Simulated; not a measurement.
# Sc2NO2 MXene monolayer in a perpendicular field, part 3 of 3

Wanted: the out-of-plane response of the Sc2NO2 MXene monolayer. A positive field points along +c.

Plane-wave DFT, PBE-D3(BJ), built-in PAW.

So far. Step 8 (Single point, field 0.3 V/Å): The dipole is 0.0819 e·Å. Step 9 (Response, atoms held): The induced dipole is that of a conductor 5.48 Å thick.

## Step 10: Field on, atoms free, field 0.1 V/Å

This step: plane-wave DFT, PBE-D3(BJ), built-in PAW.

Now the atoms may follow the field. A weak field makes forces of meV/Å to tens of meV/Å, so the force tolerance is set well below the usual one.

input.yaml

```yaml
crystal:
  lattice:
    - [3.2275994101, 0.0, 0.0]
    - [-1.613799705, 2.7951830824, 0.0]
    - [0.0, 0.0, 22.405537135]
  atoms:
    - { symbol: O, position: [0.3333333333, 0.6666666667, 0.40168642] }
    - { symbol: Sc, position: [0.6666666667, 0.3333333333, 0.4370346768] }
    - { symbol: "N", position: [0.0, 0.0, 0.5] }
    - { symbol: Sc, position: [0.3333333333, 0.6666666667, 0.5629653232] }
    - { symbol: O, position: [0.6666666667, 0.3333333333, 0.59831358] }
kpoints:
  mp_grid: { grid: [12, 12, 1] }
hamiltonian:
  xc: pbe
  dispersion: d3bj
scf:
  occupations: { method: fermi_dirac, width: 0.05 }
  convergence: { dr2_threshold: 1.0e-10 }
efield:
  axis: 3
  dipole_correction: true
  ramp_position: 0.9379
  ramp_width: 0.1243
  amplitude: 0.1
relax:
  f_tol: 0.001
  max_steps: 60
output:
  write_potential: true
  write_density: true
  volumetric_format: npy
```

Command:

```bash
$ dft run input.yaml --threads 4 --pin off --max-ram 6144MiB --backend cpu --events-out ev --progress --plain --runs-dir out
```

Numbers of over 12 decimals in the logs are rounded to 6 here.

Log:

```text
[...]
Crystal: 5 atoms, lattice volume = 202.137 Å³
Basis set: ecut = 420 eV, 4011 PW (Γ), exchange–correlation on 48×48×300 points (8 copies of the dense FFT grid, shifted against one another)
Bands: 25, of which v1, the nominal top of the filled ones, is band 20 counted from 1 (19 counted from 0)
Symmetry: 6 space group operations
k-points: 19 of 144 (time reversal used)
[...]
SCF iter   1: F=—  HF=-5803.255808 eV  |F-HF|=—  |Δ(HF+E_count)|=         —  Δρ=9.03e-2  dr2=1.89e1  ethr=3.10e-3  p=0.033 e·Å  D=2.97e-2 V/Å  ΔV_dip=-0.67 eV  dr2_dipole=3.14e-4  V_vac-E_F(+/−)=13.07/11.85 eV  ⟨swp⟩=5.8  Hψ=2256  notcnv=0
[...]
SCF iter  14: F=-5798.257225 eV  HF=-5798.257225 eV  |F-HF|=3.46e-11  |Δ(HF+E_count)|=  2.99e-10  Δρ=5.48e-8  dr2=1.89e-11  ethr=1.00e-12  p=0.027 e·Å  D=2.44e-2 V/Å  ΔV_dip=-0.55 eV  dr2_dipole=4.19e-12  V_vac-E_F(+/−)=7.96/6.62 eV  ⟨swp⟩=7.0  Hψ=2296  notcnv=0
SCF 1 converged in 14 iterations: F = -5798.257225 eV  dr2 = 1.89e-11
[...]
relax step   1: F+E_penalty+E_count = -5798.25722539 eV  Δ(F+E_penalty+E_count) = +0.000e0 eV  max|allowed force component| = 3.242e-2 eV/Å  Δτ_max = 0.0000 Å  (14 SCF iters, accepted)
[...]
SCF iter   8: F=-5798.257304 eV  HF=-5798.257304 eV  |F-HF|=7.73e-11  |Δ(HF+E_count)|=  9.26e-10  Δρ=1.27e-7  dr2=6.51e-11  ethr=1.00e-12  p=0.029 e·Å  D=2.55e-2 V/Å  ΔV_dip=-0.57 eV  dr2_dipole=4.94e-12  V_vac-E_F(+/−)=7.95/6.63 eV  ⟨swp⟩=7.0  Hψ=2428  notcnv=0
SCF 2 converged in 8 iterations: F = -5798.257304 eV  dr2 = 6.51e-11
relax step   2: F+E_penalty+E_count = -5798.25730449 eV  Δ(F+E_penalty+E_count) = -7.909e-5 eV  max|allowed force component| = 1.463e-2 eV/Å  Δτ_max = 0.0013 Å  (8 SCF iters, accepted)
SCF iter   1: F=—  HF=-5798.257464 eV  |F-HF|=—  |Δ(HF+E_count)|=         —  Δρ=1.67e-4  dr2=8.45e-5  ethr=1.35e-6  p=0.029 e·Å  D=2.55e-2 V/Å  ΔV_dip=-0.57 eV  dr2_dipole=5.79e-6  V_vac-E_F(+/−)=7.95/6.63 eV  ⟨swp⟩=2.1  Hψ=940  notcnv=0  defer=19
[...]
SCF iter   8: F=-5798.257325 eV  HF=-5798.257325 eV  |F-HF|=6.91e-11  |Δ(HF+E_count)|=   3.46e-9  Δρ=8.70e-8  dr2=2.26e-11  ethr=1.00e-12  p=0.030 e·Å  D=2.64e-2 V/Å  ΔV_dip=-0.59 eV  dr2_dipole=4.35e-13  V_vac-E_F(+/−)=7.94/6.64 eV  ⟨swp⟩=7.1  Hψ=2535  notcnv=0
SCF 3 converged in 8 iterations: F = -5798.257325 eV  dr2 = 2.26e-11
relax step   3: F+E_penalty+E_count = -5798.25732497 eV  Δ(F+E_penalty+E_count) = -2.048e-5 eV  max|allowed force component| = 8.502e-3 eV/Å  Δτ_max = 0.0018 Å  (8 SCF iters, accepted)
SCF iter   1: F=—  HF=-5798.257444 eV  |F-HF|=—  |Δ(HF+E_count)|=         —  Δρ=4.94e-5  dr2=9.93e-6  ethr=2.38e-7  p=0.030 e·Å  D=2.64e-2 V/Å  ΔV_dip=-0.59 eV  dr2_dipole=3.38e-7  V_vac-E_F(+/−)=7.94/6.64 eV  ⟨swp⟩=1.8  Hψ=861  notcnv=0  defer=19
[...]
SCF iter   7: F=-5798.257329 eV  HF=-5798.257329 eV  |F-HF|=8.14e-10  |Δ(HF+E_count)|=   7.74e-9  Δρ=1.74e-7  dr2=5.90e-11  ethr=1.00e-12  p=0.029 e·Å  D=2.63e-2 V/Å  ΔV_dip=-0.59 eV  dr2_dipole=1.17e-12  V_vac-E_F(+/−)=7.94/6.64 eV  ⟨swp⟩=5.9  Hψ=2793  notcnv=0
SCF 4 converged in 7 iterations: F = -5798.257329 eV  dr2 = 5.90e-11
relax step   4: F+E_penalty+E_count = -5798.25732875 eV  Δ(F+E_penalty+E_count) = -3.777e-6 eV  max|allowed force component| = 3.951e-4 eV/Å  Δτ_max = 0.0007 Å  (7 SCF iters, accepted)
[...]
the band table was solved once a step of the walk had ended and its energy, with any forces and stress, was formed, with the checks that follow a solve (3099 applications of the Hamiltonian). They found nothing against the state; the energy, forces and stress were not computed again (output.eigenvalues in the input reference)
[...]
SCF converged after 7 iterations
Free energy (F): -5798.257329 eV
[...]
Internal energy: -5798.236349 eV  (E = F + TS)
E sigma→0 (E₀):  -5798.246839 eV
Entropy (-TS):   -0.020980 eV (-4.196 meV/atom)
Fermi energy:    -2.665804 eV
Dipole field:    D = 0.026302 V/Å  (p = 0.029381 e·Å, saw-weighted, corrected)
Work function:   not extracted (applied field tilts the vacuum); planar V_es + V_field profile in the machine report
[...]
--- Forces (eV/Å), atoms counted from 1 ---
  atom   1  O      0.00000000    -0.00000000     0.00039486
  atom   2  Sc    -0.00000000     0.00000000     0.00016930
  atom   3  N     -0.00000000    -0.00000000    -0.00005680
  atom   4  Sc     0.00000000    -0.00000000    -0.00034140
  atom   5  O     -0.00000000     0.00000000    -0.00016706
  max |Σ_I F_I| component: 1.10e-6 eV/Å
--- Band table (eV; the first three rows and the last of 19) ---
  k-point 0: bands = [... 16 lower, -4.5734, -2.7050, -2.0485, -2.0485, 1.9556, 1.9556, 2.1284, 2.7555, ... 1 higher]
  k-point 1: bands = [... 16 lower, -4.4982, -2.5951, -2.3686, -2.1677, 1.9108, 2.1081, 2.1154, 2.7447, ... 1 higher]
  k-point 2: bands = [... 16 lower, -4.3590, -3.0640, -2.4475, -2.4380, 1.6831, 2.3151, 2.4459, 2.7804, ... 1 higher]
  k-point 18: bands = [... 16 lower, -4.2375, -4.0361, -3.2278, -3.2046, 1.9002, 2.5220, 2.5449, 2.8112, ... 1 higher]
--- Relaxed structure (4 steps of the walk, 4 accepted, 0 SCFs on fresh bases) ---
  F+E_penalty+E_count = -5798.25732875 eV   max|allowed force component| = 3.951e-4 eV/Å
  atoms:
    - { symbol: O, position: [0.333333, 0.666667, 0.401610] }
    - { symbol: Sc, position: [0.666667, 0.333333, 0.437109] }
    - { symbol: N, position: [0, 0, 0.499970] }
    - { symbol: Sc, position: [0.333333, 0.666667, 0.563063] }
    - { symbol: O, position: [0.666667, 0.333333, 0.598248] }
```

The job ended after 6.4 s (4 threads of Intel Xeon Platinum 8488C (Sapphire Rapids), shared host; peak memory 0.52 GiB).

Hardly anything moved in the relaxation; the energy changed by under 0.2 meV an atom.

Numbers from this step:

| Item | Value |
| --- | --- |
| energy at zero smearing | -5798.2468 eV |
| dipole along the normal | 0.02938 e·Å |

The relaxation took 4 steps and lowered the energy by 1.0e-4 eV; the largest force on the free atoms ends at 4.0e-4 eV/Å.

The dipole is 0.0294 e·Å.

## Step 11: Field on, atoms free, field -0.1 V/Å

The opposite sign, again from the field-free geometry; the difference of the two cancels what relaxes without a field.

input.yaml, as its differences from that of step 10:

```diff
@@ -24,3 +24,3 @@
   ramp_width: 0.1243
-  amplitude: 0.1
+  amplitude: -0.1
 relax:
```

Log:

```text
[...]
Crystal: 5 atoms, lattice volume = 202.137 Å³
Basis set: ecut = 420 eV, 4011 PW (Γ), exchange–correlation on 48×48×300 points (8 copies of the dense FFT grid, shifted against one another)
Bands: 25, of which v1, the nominal top of the filled ones, is band 20 counted from 1 (19 counted from 0)
Symmetry: 6 space group operations
k-points: 19 of 144 (time reversal used)
[...]
--- Relaxed structure (4 steps of the walk, 4 accepted, 0 SCFs on fresh bases) ---
  F+E_penalty+E_count = -5798.25732874 eV   max|allowed force component| = 3.952e-4 eV/Å
  atoms:
    - { symbol: O, position: [0.333333, 0.666667, 0.401752] }
    - { symbol: Sc, position: [0.666667, 0.333333, 0.436937] }
    - { symbol: N, position: [0, 0, 0.500030] }
    - { symbol: Sc, position: [0.333333, 0.666667, 0.562891] }
    - { symbol: O, position: [0.666667, 0.333333, 0.598390] }
[key lines of the parts left out:]
SCF converged after 7 iterations
Free energy (F): -5798.257329 eV
Fermi energy:    -2.665639 eV
Dipole field:    D = -0.026302 V/Å  (p = -0.029381 e·Å, saw-weighted, corrected)
```

It took 6.8 s on 4 threads; peak memory 0.56 GiB.

No atom moved by 0.005 Å in the relaxation.

This step gave:

```
dipole along the normal : -0.02938 e·Å
```

The relaxation took 4 steps and lowered the energy by 1.0e-4 eV; the largest force on the free atoms ends at 4.0e-4 eV/Å.

The dipole is -0.0294 e·Å.

## Step 12: Response, atoms relaxed

This step: plane-wave DFT, PBE-D3(BJ), built-in PAW; response to a field along the normal, atoms relaxed.

The same analysis on the two relaxed runs holds the ionic part too; their mesh is coarser, so small differences from the held value can come from that.

This step gave:

```
equivalent conductor thickness p/(ε₀AE) : 5.893 Å
```

The dipole of the cell by applied field:

```csv
applied field (V/Å),dipole of the cell (e·Å)
-0.1000,-0.0294
0.1000,0.0294
```

Local field over the applied field, running mean. From the potentials at -0.1 and 0.1 V/Å; running mean over 2.5 Å. Table of local field over applied field by z:

z (Å), local field over applied field and a bar from the least value:
```
      4.5      1.000 ##############################
      5.0      0.999 ##############################
      5.5      0.997 ##############################
      6.0      0.991 ##############################
      6.5      0.967 #############################
      7.0      0.881 ###########################
      7.5      0.765 #######################
      8.0      0.763 #######################
      8.5      0.431 #############
      9.0      0.077 ###
      9.5      0.012 #
     10.0      0.052 ##
     10.5     -0.032 
     11.0      0.128 #####
     11.5      0.076 ###
     12.0     -0.019 
     12.5      0.058 ###
     13.0      0.002 #
     13.5      0.118 ####
     14.0      0.530 ################
     14.5      0.775 #######################
     15.0      0.771 #######################
     15.5      0.910 ###########################
     16.0      0.974 #############################
     16.5      0.993 ##############################
     17.0      0.998 ##############################
     17.5      0.999 ##############################
     18.0      1.000 ##############################
```

Electrons, planar mean, per unit field. The induced electron density by z:

z (Å), induced electron density (e/Å³ per V/Å) and a bar from the least value:
```
      5.0     0.0000 ##############
      5.5     0.0000 ##############
      6.0     0.0000 ##############
      6.5     0.0001 ##############
      7.0     0.0004 ##############
      7.5     0.0014 ##############
      8.0     0.0050 ###############
      8.5     0.0181 ####################
      9.0    -0.0119 ##########
      9.5    -0.0411 
     10.0     0.0169 ###################
     10.5     0.0214 #####################
     11.0     0.0053 ###############
     11.5    -0.0075 ###########
     12.0    -0.0264 #####
     12.5    -0.0062 ############
     13.0     0.0492 ##############################
     13.5    -0.0004 ##############
     14.0    -0.0146 #########
     14.5    -0.0038 ############
     15.0    -0.0011 #############
     15.5    -0.0003 ##############
     16.0    -0.0001 ##############
     16.5     0.0000 ##############
     17.0     0.0000 ##############
     17.5     0.0000 ##############
```

The induced dipole is that of a conductor 5.89 Å thick.

## Step 13: Varying the input: scf.algorithm = "density_mixing"

This step: plane-wave DFT, PBE-D3(BJ), built-in PAW.

A run with a changed input: it repeats the earlier run at 0.05 V/Å with scf.algorithm to density_mixing.

input.yaml, the sections that differ from step 11:

```yaml
kpoints:
  mp_grid: { grid: [18, 18, 1] }
  band_path:
    path: [[0, 0, 0], [0.5, 0, 0], [0.33333333, 0.33333333, 0], [0, 0, 0]]
    npoints: 16
scf:
  occupations: { method: fermi_dirac, width: 0.05 }
  convergence: { dr2_threshold: 1.0e-10 }
  algorithm: density_mixing
efield:
  axis: 3
  dipole_correction: true
  ramp_position: 0.97
  ramp_width: 0.06
  amplitude: 0.05
# crystal, hamiltonian, output: as in step 11
# relax: removed
```

Log:

```text
[...]
Crystal: 5 atoms, lattice volume = 202.137 Å³
Basis set: ecut = 420 eV, 4011 PW (Γ)
Bands: 25, of which v1, the nominal top of the filled ones, is band 20 counted from 1 (19 counted from 0)
Symmetry: 6 space group operations
k-points: 37 of 324 (time reversal used)
[...]
SCF iter   1: F=—  HF=-5803.254472 eV  |F-HF|=—  |Δ(HF+E_count)|=         —  Δρ=9.03e-2  dr2=1.89e1  ethr=3.10e-3  p=0.017 e·Å  D=1.49e-2 V/Å  ΔV_dip=-0.33 eV  dr2_dipole=8.12e-5  V_vac-E_F(+/−)=12.82/12.13 eV  ⟨swp⟩=5.8  Hψ=4395  notcnv=0
[...]
SCF iter  13: F=-5798.255618 eV  HF=-5798.255618 eV  |F-HF|=3.91e-11  |Δ(HF+E_count)|=  1.52e-10  Δρ=7.44e-8  dr2=4.22e-11  ethr=1.00e-12  p=0.014 e·Å  D=1.22e-2 V/Å  ΔV_dip=-0.27 eV  dr2_dipole=9.26e-12  V_vac-E_F(+/−)=7.68/6.93 eV  ⟨swp⟩=11.2  Hψ=4030  notcnv=0
SCF 1 converged in 13 iterations: F = -5798.255618 eV  dr2 = 4.22e-11
[...]
SCF converged after 13 iterations
Free energy (F): -5798.255618 eV
[...]
Internal energy: -5798.234881 eV  (E = F + TS)
E sigma→0 (E₀):  -5798.245249 eV
Entropy (-TS):   -0.020737 eV (-4.147 meV/atom)
Fermi energy:    -2.661288 eV
Dipole field:    D = 0.012220 V/Å  (p = 0.013651 e·Å, saw-weighted, corrected)
Work function:   not extracted (applied field tilts the vacuum); planar V_es + V_field profile in the machine report
[...]
--- Band table (eV; the first three rows and the last of 37) ---
  k-point 0: bands = [... 16 lower, -4.5731, -2.7075, -2.0609, -2.0609, 1.9492, 1.9492, 2.1206, 2.7508, ... 1 higher]
  k-point 1: bands = [... 16 lower, -4.5381, -2.6516, -2.2124, -2.1158, 1.9560, 2.0196, 2.0812, 2.7447, ... 1 higher]
  k-point 2: bands = [... 16 lower, -4.4492, -2.6266, -2.5047, -2.2626, 1.8254, 2.1680, 2.2062, 2.7391, ... 1 higher]
  k-point 36: bands = [... 16 lower, -4.2356, -4.0414, -3.2262, -3.2157, 1.8969, 2.5199, 2.5352, 2.8080, ... 1 higher]
```

Elapsed: 6.4 s, on 4 threads; peak memory 0.61 GiB.

Numbers from this step:

| Quantity | Value |
| --- | --- |
| energy at zero smearing | -5798.2452 eV |
| dipole along the normal | 0.01365 e·Å |

The electronic bands at the labelled points (eV, zero at the Fermi level):

```csv
point,band 17,band 18,band 19,band 20,band 21,band 22,band 23,band 24
Γ,-1.91,-0.05,0.60,0.60,4.61,4.61,4.78,5.41
halfway,-1.72,-0.81,-0.10,0.11,4.23,5.16,5.34,5.69
M,-1.33,-0.90,-0.46,-0.46,4.22,5.49,5.70,5.72
halfway,-1.61,-0.97,-0.60,-0.47,4.48,5.34,5.37,5.53
K,-1.57,-1.38,-0.56,-0.55,4.56,5.18,5.20,5.47
halfway,-1.84,-0.73,-0.38,0.03,4.31,5.17,5.53,5.72
Γ,-1.91,-0.05,0.60,0.60,4.61,4.61,4.78,5.41
```

```csv
quantity,this run,earlier run,difference
dipole along the normal (e·Å),0.01365,0.01365,0
```

The dipole moves by under 0.5 % or 5e-5 e·Å.

Of the bands kept, 3 cross the Fermi level on this path.

## Step 14: A changed input

Another changed input: it repeats the earlier run at 0.05 V/Å with kpoints.mp_grid.grid from [18, 18, 1] to [9, 9, 1] and basis.ecutwfc to 36.7 Ry.

input.yaml, as its differences from that of step 13:

```diff
@@ -12,3 +12,3 @@
 kpoints:
-  mp_grid: { grid: [18, 18, 1] }
+  mp_grid: { grid: [9, 9, 1] }
   band_path:
@@ -22,3 +22,2 @@
   convergence: { dr2_threshold: 1.0e-10 }
-  algorithm: density_mixing
 efield:
@@ -33 +32,3 @@
   volumetric_format: npy
+basis:
+  ecutwfc: "36.7 Ry"
```

Log:

```text
[...]
Crystal: 5 atoms, lattice volume = 202.137 Å³
Basis set: ecut = 499.328938 eV, 5067 PW (Γ)
Bands: 25, of which v1, the nominal top of the filled ones, is band 20 counted from 1 (19 counted from 0)
Symmetry: 6 space group operations
k-points: 12 of 81 (time reversal used)
[...]
SCF iter   1: F=—  HF=-5803.278683 eV  |F-HF|=—  |Δ(HF+E_count)|=         —  Δρ=9.04e-2  dr2=1.89e1  ethr=3.10e-3  p=0.017 e·Å  D=1.49e-2 V/Å  ΔV_dip=-0.33 eV  dr2_dipole=7.67e-5  V_vac-E_F(+/−)=12.82/12.13 eV  ⟨swp⟩=6.0  Hψ=1458  notcnv=0
[...]
SCF iter  13: F=-5798.263677 eV  HF=-5798.263677 eV  |F-HF|=6.00e-11  |Δ(HF+E_count)|=  8.28e-11  Δρ=1.27e-7  dr2=7.82e-11  ethr=1.00e-12  p=0.014 e·Å  D=1.22e-2 V/Å  ΔV_dip=-0.27 eV  dr2_dipole=1.45e-11  V_vac-E_F(+/−)=7.67/6.93 eV  ⟨swp⟩=10.8  Hψ=1288  notcnv=0
SCF 1 converged in 13 iterations: F = -5798.263677 eV  dr2 = 7.82e-11
[...]
SCF converged after 13 iterations
Free energy (F): -5798.263677 eV
[...]
Internal energy: -5798.234299 eV  (E = F + TS)
E sigma→0 (E₀):  -5798.248988 eV
Entropy (-TS):   -0.029378 eV (-5.876 meV/atom)
Fermi energy:    -2.656277 eV
Dipole field:    D = 0.012221 V/Å  (p = 0.013652 e·Å, saw-weighted, corrected)
Work function:   not extracted (applied field tilts the vacuum); planar V_es + V_field profile in the machine report
[...]
--- Band table (eV; the first three rows and the last of 12) ---
  k-point 0: bands = [... 16 lower, -4.5719, -2.7071, -2.0673, -2.0673, 1.9449, 1.9449, 2.1157, 2.7475, ... 1 higher]
  k-point 1: bands = [... 16 lower, -4.4478, -2.6317, -2.5055, -2.2689, 1.8212, 2.1638, 2.2021, 2.7357, ... 1 higher]
  k-point 2: bands = [... 16 lower, -4.3559, -3.4119, -2.6721, -2.4780, 1.5824, 2.4428, 2.6138, 2.9197, ... 1 higher]
  k-point 11: bands = [... 16 lower, -4.2344, -4.0424, -3.2278, -3.2172, 1.8947, 2.5160, 2.5312, 2.8056, ... 1 higher]
```

It took 4.1 s on 4 threads; peak memory 0.59 GiB.

```csv
quantity,this run,earlier run,difference
dipole along the normal (e·Å),0.01365,0.01365,1.1e-6
```

The dipole moves by under 0.5 % or 5e-5 e·Å.

The change did no harm here.

## Step 15: Summary of results

```yaml
gap_without_field: none
work_function_upper_face: 7.32 eV
equivalent_conductor_thickness_atoms_held: 5.48 Å
equivalent_conductor_thickness_atoms_relaxed: 5.89 Å
```

The induced dipole equals that of a perfect conductor 5.48 Å thick, while the outer atoms lie 4.41 Å apart. Letting the atoms follow the field adds 0.42 Å to the equivalent conductor thickness: the ionic part of the response. There is no gap over 0.03 eV, with or without the field. The first relaxation ran with spin and lost its moment, and the later runs have none; other magnetic states were not tried. The MXene's terminations sit over the metal atoms of its far layer; the site over carbon or nitrogen, which some compounds prefer, was not run.

[Logs are printed without paths, hosts, clocks, repeated set-up lines and the standing remarks that a program may print on its own settings, such as how far it seeks lower states.]

[Hosts, paths, dates, database ids (printed as entryN), source tags and the programs' standing remarks are cut or masked in the printed files.]

[Maps of the electrostatic potential energy from the program leave out the sawtooth potential of an applied field or a dipole correction, so their vacuum need not be flat; planar profiles and work functions include it.]
